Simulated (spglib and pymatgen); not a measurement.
```cif
data_O40V8Yb16
_chemical_formula_sum 'Yb16 V8 O40'
_space_group_name_H-M_alt 'C2/c'
_space_group_IT_number 15
_space_group_name_Hall '-C 2yc'
_cell_length_a 15.13829
_cell_length_b 7.02994
_cell_length_c 10.32988
_cell_angle_alpha 90.000
_cell_angle_beta 121.784
_cell_angle_gamma 90.000
loop_
_space_group_symop_operation_xyz
  'x, y, z'
  '-x, -y, -z'
  '-x, y, -z+1/2'
  'x, -y, z+1/2'
  'x+1/2, y+1/2, z'
  '-x+1/2, -y+1/2, -z'
  '-x+1/2, y+1/2, -z+1/2'
  'x+1/2, -y+1/2, z+1/2'
loop_
_atom_site_label
_atom_site_type_symbol
_atom_site_symmetry_multiplicity
_atom_site_Wyckoff_symbol
_atom_site_fract_x
_atom_site_fract_y
_atom_site_fract_z
_atom_site_occupancy
Yb1 Yb 8 f 0.14280 0.38250 0.33920 1
Yb2 Yb 8 f 0.45960 0.25840 0.04220 1
V1 V 8 f 0.31810 0.40840 0.19290 1
O1 O 8 f 0.20070 0.35380 0.17550 1
O2 O 8 f 0.19740 0.07420 0.44330 1
O3 O 8 f 0.38340 0.20620 0.18320 1
O4 O 8 f 0.09040 0.00160 0.63230 1
O5 O 8 f 0.01310 0.42760 0.41300 1
```

Question: How many optical modes are there at Γ, of which symmetry, and which show in IR and Raman spectra?

Answer: Point group 2/m, 32 atoms in the primitive cell, 96 modes. Γ = 24Ag + 24Bg + 24Au + 24Bu. Acoustic: Au + 2Bu. IR active: 23Au + 22Bu. Raman active: 24Ag + 24Bg. Silent: none. (Labels as in phonopy's character tables, standard setting.)

Coordinates from mp-1199587 of the Materials Project (computed, not measured). Worked out with spglib and pymatgen to 0.01 Å.
